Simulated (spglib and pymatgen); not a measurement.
Na$_{2}$CrO$_{4}$ structure problem

```
CELL_PARAMETERS angstrom
      2.91117    -4.56165     0.00000
      2.91117     4.56165     0.00000
      0.00000     0.00000     7.07401
ATOMIC_POSITIONS crystal
  Na 0.18606 0.81394 0.25000
  Na 0.81394 0.18606 0.75000
  Na 0.50000 0.50000 0.00000
  Na 0.50000 0.50000 0.50000
  Cr 0.85420 0.14580 0.25000
  Cr 0.14580 0.85420 0.75000
  O  0.25024 0.74976 0.56180
  O  0.74976 0.25024 0.43820
  O  0.74976 0.25024 0.06180
  O  0.25024 0.74976 0.93820
  O  0.19140 0.27082 0.25000
  O  0.80860 0.72918 0.75000
  O  0.27082 0.19140 0.75000
  O  0.72918 0.80860 0.25000
```

Q: Give the reciprocal lattice vectors (with 2π) and the volume of the Brillouin zone.

A: rows in 1/Å:
```
 1.0792  -0.6887   0.0000
 1.0792   0.6887   0.0000
 0.0000   0.0000   0.8882
```

Zone volume 1.320 Å⁻³.

Q: Reduce the Γ-centred 8×8×6 Monkhorst–Pack mesh by symmetry and time reversal: how many points are left?

A: 84 of 384.

Structure: Materials Project mp-18779, relaxed with DFT. Worked out with spglib and pymatgen to 0.01 Å.
